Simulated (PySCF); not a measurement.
Gas-phase reaction: H₂Se + O₂ → SeO₂ + H₂

Energies from PySCF (xtb for GFN2), thermal terms from the rigid-rotor harmonic-oscillator model, ideal gas at 1 bar. † marks an energy on the PBE0/def2-TZVP geometry and frequencies; other levels use their own. Open shells (unrestricted): O₂ (multiplicity 3); the rest are closed-shell singlets. GFN2 has no spin-polarisation term. Se: all electrons, no relativistic terms.

GFN2-xTB gives ΔH°(298 K) = -383 kJ.

What do ωB97X-V/def2-TZVP†, r2SCAN/def2-TZVP†, ωB97M-V/def2-TZVP† give?

ωB97X-V/def2-TZVP†: -81 kJ; r2SCAN/def2-TZVP†: -109 kJ; ωB97M-V/def2-TZVP†: -96 kJ. For scale, ΔH°(298 K) is -383 kJ at this level, -96 kJ at ωB97M-V/def2-TZVP†, and runs from -383 to 120 kJ over the 20 levels computed († marks an energy on the PBE0/def2-TZVP geometry).
